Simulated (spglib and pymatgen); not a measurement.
**ZnCu3 structure problem**

```
CELL_PARAMETERS angstrom
      1.28344     0.74099     8.37764
     -1.28344     0.74099     8.37764
      0.00000    -1.48199     8.37764
ATOMIC_POSITIONS crystal
  Zn 0.00000 0.00000 0.00000
  Cu 0.24850 0.24850 0.24850
  Cu 0.75150 0.75150 0.75150
  Cu 0.50000 0.50000 0.50000
```

**Question.** Convert this structure to an XYZ file.

**Answer.** 
```xyz
4
Lattice="1.2834 0.7410 8.3776 -1.2834 0.7410 8.3776 0.0000 -1.4820 8.3776" Properties=species:S:1:pos:R:3 pbc="T T T"
Zn     1.2834     0.7410     8.3776
Cu     0.0000     0.0000     6.2455
Cu     0.0000     0.0000    18.8874
Cu     0.0000     0.0000    12.5665
```

Structure: Materials Project mp-1215529, relaxed with DFT. Analysis: spglib and pymatgen, 0.01 Å.
